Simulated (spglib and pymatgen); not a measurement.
```cif
data_H4Na4PdPt
_chemical_formula_sum 'Na4 H4 Pd1 Pt1'
_space_group_name_H-M_alt 'P4/mmm'
_space_group_IT_number 123
_space_group_name_Hall '-P 4 2'
_cell_length_a 3.63865
_cell_length_b 3.63865
_cell_length_c 11.27552
_cell_angle_alpha 90.000
_cell_angle_beta 90.000
_cell_angle_gamma 90.000
loop_
_atom_site_label
_atom_site_type_symbol
_atom_site_symmetry_multiplicity
_atom_site_Wyckoff_symbol
_atom_site_fract_x
_atom_site_fract_y
_atom_site_fract_z
_atom_site_occupancy
Na1 Na 2 h 0.50000 0.50000 0.13879 1
Na2 Na 2 g 0.00000 0.00000 0.36550 1
H1 H 2 h 0.50000 0.50000 0.35163 1
H2 H 2 g 0.00000 0.00000 0.15072 1
Pd1 Pd 1 a 0.00000 0.00000 0.00000 1
Pt1 Pt 1 d 0.50000 0.50000 0.50000 1
```

### Question
Do the factor-group analysis of the Γ-point phonons.

### Answer
Point group 4/mmm, 10 atoms in the primitive cell, 30 modes. Γ = 4A1g + 4Eg + 6A2u + 6Eu. Acoustic: A2u + Eu. IR active: 5A2u + 5Eu. Raman active: 4A1g + 4Eg. Silent: none. (Labels as in phonopy's character tables, standard setting.)

### Question
Can this crystal be polar, piezoelectric or chiral, and how many independent tensor components has it?

### Answer
```
Property                                                                                Value
------------------------  -------------------------------------------------------------------
Point group                                                                             4/mmm
Centre of inversion                                                                       yes
Chiral (Sohncke) group                                                                     no
Spontaneous polarisation                                                            forbidden
Dielectric tensor                                       2 independent; non-zero ε11, ε22, ε33
Piezoelectric tensor                                                                 all zero
Elastic tensor            6 independent; non-zero C11, C12, C13, C22, C23, C33, C44, C55, C66
```

(Cartesian frame: a along x, b in the xy plane; Voigt indices.)

The structure is the DFT-relaxed one (GGA, GGA+U or r2SCAN) of Materials Project entry mp-1221165. (spglib and pymatgen; tolerance 0.01 Å.)
